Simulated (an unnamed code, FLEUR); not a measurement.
An unnamed-code input for a self-consistent single point of ZrO2 (P1, 3 atoms in the cell) (DFT, PBE, plane waves, default PAW files):

Input for the unnamed code:
```yaml
# ZrO2
crystal:
  lattice:
    - [0.00000000, 2.57477600, 2.57477600]
    - [2.57477600, 0.00000000, 2.57477600]
    - [2.57477600, 2.57477600, 0.00000000]
  atoms:
    - { symbol: Zr, position: [-0.00572000, 0.01020700, -0.01291800] }
    - { symbol: O, position: [0.24510700, 0.24861200, 0.24703000] }
    - { symbol: O, position: [0.76061400, 0.74118200, 0.76588700] }
basis:
  ecutwfc: 420.0 eV
kpoints:
  mp_grid:
    grid: [6, 6, 6]
hamiltonian:
  xc: pbe
  pseudopotentials:
    kind: paw
scf:
  occupations:
    method: fermi_dirac
    width: 0.05 eV
output:
  forces: true
  eigenvalues: true
  stress: true
```

Q: Give the FLEUR input for the same structure, mesh, smearing and functional.

A: This is the input that was run; spellings and numerical settings could be chosen otherwise.

Input of the input generator:

```
scf ZrO2
&input film=f /
-0.0000000000 4.8656214723 4.8656214723
4.8656214723 0.0000000000 4.8656214723
4.8656214723 4.8656214723 -0.0000000000
1.0
1.0 1.0 1.0

3
40 -0.0057200000 0.0102070000 -0.0129180000
8 0.2451070000 0.2486120000 0.2470300000
8 0.7606140000 0.7411820000 0.7658870000

&comp jspins=1 /
&kpt div1=6 div2=6 div3=6 gamma=t /
&end /
```

```xml
<?xml version="1.0" encoding="UTF-8" standalone="no"?>
<fleurInput fleurInputVersion="0.39">
   <comment>
      scf ZrO2                                                                                            
   </comment>
   <calculationSetup>
      <cutoffs Kmax="4.3" Gmax="12.9" GmaxXC="12.9" numbands="0"/>
      <scfLoop itmax="60" minDistance="0.00001" maxIterBroyd="40" imix="Anderson" alpha="0.05" precondParam="0.0" spinf="2.0"/>
      <coreElectrons ctail="T" frcor="F" kcrel="0" coretail_lmax="0"/>
      <xcFunctional name="pbe" relativisticCorrections="F"/>
      <magnetism jspins="1"/>
      <soc l_soc="F" theta="0.0" phi="0.0" spav="F"/>
      <expertModes spex="0" secvar="F"/>
      <geometryOptimization l_f="T" forcealpha="1.0" forcemix="BFGS" epsdisp="0.00001" epsforce="0.00001"/>
      <ldaU l_linMix="F" mixParam="0.05" spinf="1.0"/>
   </calculationSetup>
   <cell>
      <bzIntegration valenceElectrons="24.0" mode="hist" fermiSmearingEnergy="0.00183747">
         <kPointListSelection listName="default-1"/>
         <!-- k-points included here -->
         <xi:include xmlns:xi="http://www.w3.org/2001/XInclude" href="kpts.xml"> </xi:include>
      </bzIntegration>
      <!-- symmetry operations included here -->
      <xi:include xmlns:xi="http://www.w3.org/2001/XInclude" href="sym.xml"> </xi:include>
      <bulkLattice scale="1.0">
         <bravaisMatrix>
            <row-1>    0.0000000000000000     4.8656214723000000     4.8656214723000000</row-1>
            <row-2>    4.8656214723000000     0.0000000000000000     4.8656214723000000</row-2>
            <row-3>    4.8656214723000000     4.8656214723000000     0.0000000000000000</row-3>
         </bravaisMatrix>
      </bulkLattice>
   </cell>
   <atomSpecies>
      <species name="Zirconium (Zr)" element="Zr" atomicNumber="40">
         <mtSphere radius="2.51" gridPoints="867" logIncrement="0.015"/>
         <atomicCutoffs lmax="10" lnonsphr="8"/>
         <electronConfig flipSpins="F">
            <coreConfig>(1s1/2) (2s1/2) (2p1/2) (2p3/2) (3s1/2) (3p1/2) (3p3/2) (3d3/2) (3d5/2)</coreConfig>
            <valenceConfig>(4s1/2) (4p1/2) (4p3/2) (5s1/2) (4d3/2) (4d5/2)</valenceConfig>
            <stateOccupation state="(4d3/2)" spinUp="0.4" spinDown="0.4"/>
            <stateOccupation state="(4d5/2)" spinUp="0.6" spinDown="0.6"/>
         </electronConfig>
         <energyParameters s="5" p="5" d="4" f="4"/>
         <lo type="SCLO" l="0" n="4" eDeriv="0"/>
         <lo type="SCLO" l="1" n="4" eDeriv="0"/>
      </species>
      <species name="Oxygen (O)" element="O" atomicNumber="8">
         <mtSphere radius="1.42" gridPoints="489" logIncrement="0.022"/>
         <atomicCutoffs lmax="6" lnonsphr="4"/>
         <electronConfig flipSpins="F">
            <coreConfig>(1s1/2)</coreConfig>
            <valenceConfig>(2s1/2) (2p1/2) (2p3/2)</valenceConfig>
            <stateOccupation state="(2p1/2)" spinUp="0.6666666666667" spinDown="0.6666666666667"/>
            <stateOccupation state="(2p3/2)" spinUp="1.3333333333333" spinDown="1.3333333333333"/>
         </electronConfig>
         <energyParameters s="2" p="2" d="3" f="4"/>
      </species>
   </atomSpecies>
   <atomGroups>
      <atomGroup species="Zirconium (Zr)">
         <relPos label="                   1">-.0057200000 .0102070000 -.0129180000</relPos>
         <force calculate="T" relaxXYZ="TTT"/>
      </atomGroup>
      <atomGroup species="Oxygen (O)">
         <relPos label="                   2">.2451070000 .2486120000 .2470300000</relPos>
         <force calculate="T" relaxXYZ="TTT"/>
      </atomGroup>
      <atomGroup species="Oxygen (O)">
         <relPos label="                   3">-.2393860000 -.2588180000 -.2341130000</relPos>
         <force calculate="T" relaxXYZ="TTT"/>
      </atomGroup>
   </atomGroups>
   <output dos="F" band="F" slice="F">
      <checks vchk="F" cdinf="F"/>
      <bandDOS minEnergy="-.5*Htr" maxEnergy="0.5*Htr" sigma="0.015" storeEVData="T"/>
      <vacuumDOS vacdos="F" integ="F" star="F" nstars="0" locx1="0.0" locy1="0.0" locx2="0.0" locy2="0.0" nstm="0" tworkf="0.0"/>
      <unfoldingBand unfoldBand="F" supercellX="1" supercellY="1" supercellZ="1"/>
      <plotting iplot="0" polar="F">
         <plot TwoD="T" vec1="  1.0  0.0  0.0" vec2="  0.0  1.0  0.0" vec3="  0.0  0.0  1.0" zero="  0.0  0.0  0.0" file="plot"/>
      </plotting>
      <chargeDensitySlicing numkpt="0" minEigenval="0.0" maxEigenval="0.0" nnne="0" pallst="F"/>
      <specialOutput eonly="F"/>
      <magneticCircularDichroism mcd="F" energyLo="-10.0" energyUp="0.0"/>
   </output>
  <!-- We include the file relax.xml here to enable relaxations (see documentation) -->
  <xi:include xmlns:xi="http://www.w3.org/2001/XInclude" href="relax.xml"> <xi:fallback/> </xi:include>
</fleurInput>
```

Basis settings and potentials, where a program has them, do not carry over. This input uses DFT, PBE, all-electron FLAPW (FLEUR), scalar-relativistic valence.

The starting cell has typed, rounded lattice constants, without a prior relaxation at this level. Its lattice was rescaled by a random factor within 2.5 % of one. For this run, on top of that: atoms moved at random.
